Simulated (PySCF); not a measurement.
Gas-phase reaction: 2 C₂H₆ = C₄H₆ (butadiene) + 3 H₂

Computed with PySCF and rigid-rotor harmonic-oscillator thermochemistry at 1 bar. The comparison is the NASA 1993 polynomial table, which mixes measured and estimated data. † marks an energy on the PBE0/def2-TZVP geometry and frequencies; other levels use their own. CCSD(T) freezes the core. 6-31G* has spherical d functions here. All species are closed-shell singlets. B3LYP is the form with VWN-RPA correlation. CCSD(T) isn't extrapolated to the basis-set limit; its ΔH°(298 K) is 301.6 kJ in def2-SVP and 284.3 kJ in def2-TZVPP. The harmonic model lacks anharmonicity and excited electronic states, which grow with temperature; levels with a mode under 35 cm⁻¹ are left out. Internal rotation in C₂H₆, C₄H₆ (butadiene) is treated as a harmonic vibration of one conformer, which makes the entropy rough.

ΔH° and ΔS° at 298 K: table 278 kJ, 212 J/K; B3LYP/6-31G* 302 kJ, 212 J/K; CCSD(T)/def2-SVP† 302 kJ, 213 J/K; CCSD(T)/def2-TZVPP† 284 kJ, 213 J/K.

### Question
With the heat capacities included, give log10 K at 600, 1200, 1400, 1800, 2500 K for each.

### Answer
```
T (K)  table  B3LYP/6-31G*  CCSD(T)/def2-SVP†  CCSD(T)/def2-TZVPP†
-----  -----  ------------  -----------------  -------------------
600    -12.5         -14.6              -14.6                -13.1
1200     0.7          -0.5               -0.5                  0.2
1400     2.6           1.5                1.5                  2.1
1800     5.2           4.3                4.2                  4.7
2500     7.8           6.9                6.8                  7.2
```
Ten kJ in ΔG° is worth 0.87 decades in K at 600 K and 0.21 at 2500 K. Holding ΔH° and ΔS° at their 298 K values would give 5.3 (table), 4.8 (B3LYP/6-31G*), 4.8 (CCSD(T)/def2-SVP†) at 2500 K.
